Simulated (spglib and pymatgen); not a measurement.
The cell below is in an arbitrary setting: basis, origin, orientation and order of atoms are not standard.

```
In3Cu(AsSe)2
1.0
   -4.63476    -3.67646   -11.17167
   -8.52766    -2.33604    -9.99774
    8.78939     5.55633     7.18869
As Cu In Se
2 1 3 2
Direct
  0.24943   0.18070   0.18956
  0.48947   0.44066   0.94952
  0.61945   0.31068   0.31954
  0.88091   0.54922   0.05808
  0.11945   0.81068   0.81954
  0.35799   0.07214   0.58100
  0.72287   0.70726   0.71612
  0.01603   0.91410   0.42296
```

### Question
What is the symmetry of this crystal? Give space group, standard cell and sites.

### Answer
Tetragonal, point group -42m, Pearson symbol tP8; the primitive cell holds 8 atoms. Sites, in one of the equivalent choices of origin:

Space group P-4m2 (No. 115); a = b = 4.281 Å, c = 11.894 Å, α = β = γ = 90.00°

| atom | site | symmetry | x | y | z |
|---|---|---|---|---|---|
| In | 2f | 2mm. | 0.5000 | 0.5000 | 0.2385 |
| In | 1d | -4m2 | 0.0000 | 0.0000 | 0.5000 |
| Cu | 1a | -4m2 | 0.0000 | 0.0000 | 0.0000 |
| As | 2g | 2mm. | 0.5000 | 0.0000 | 0.3700 |
| Se | 2g | 2mm. | 0.0000 | 0.5000 | 0.1034 |

Structure: Materials Project mp-1224106, relaxed with DFT. Analysis: spglib and pymatgen, 0.01 Å.
